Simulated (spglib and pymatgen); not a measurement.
Space group Ibam (No. 72); a = 10.204 Å, b = 11.829 Å, c = 6.055 Å, α = 90.00°, β = 90.00°, γ = 90.00°

```tsv
atom	site	symmetry	x	y	z
Sm	8j	..m	0.2730	0.1325	0.0000
Ge	4b	222	0.0000	0.5000	0.2500
Ge	8g	.2.	0.0000	0.2246	0.2500
Ge	8j	..m	0.3404	0.4000	0.0000
Ir	8j	..m	0.1109	0.3587	0.0000
Ir	4a	222	0.0000	0.0000	0.2500
```

**Question.** List the strongest reflections for Co Kα radiation (λ = 1.79026 Å).

**Answer.** Simulated powder pattern, Co Kα, λ = 1.79026 Å (kinematic, ideal powder, no thermal factors, no anomalous dispersion; the 30 strongest lines at most, above 1 %, up to 2θ = 90°):

```
2θ (°)  d (Å)  I/Imax (%)          hkl
------  -----  ----------  -----------
20.21   5.102         6.3        (200)
27.96   3.705          14        (211)
28.17   3.678          31        (130)
31.79   3.269          11        (310)
34.39   3.028          16        (002)
35.24   2.957          13        (040)
37.03   2.819          26        (112)
39.47   2.651         100        (321)
40.22   2.604          62        (202)
40.96   2.558          52        (240)
45.03   2.337         9.2        (132)
45.69   2.306          15        (411)
50.07   2.115          91        (042)
52.53   2.023          10        (251)
52.63   2.019         8.5        (431)
54.30   1.962         8.1        (332)
54.63   1.951          21        (402)
55.22   1.932          16        (440)
58.28   1.838          21        (521)
65.02   1.666          24        (323)
66.08   1.642          18        (361)
67.00   1.622         9.6        (611)
72.50   1.514          19        (004)
74.27   1.483         9.8        (602)
74.51   1.479         8.9        (080)
74.77   1.474         9.0        (640)
79.86   1.395         8.7        (523)
83.35   1.346         9.0        (651)
86.80   1.303          23  (244)+(363)
88.25   1.286         9.0        (282)
```

Structure: Materials Project mp-983234, relaxed with DFT. By spglib and pymatgen, symprec 0.01 Å.
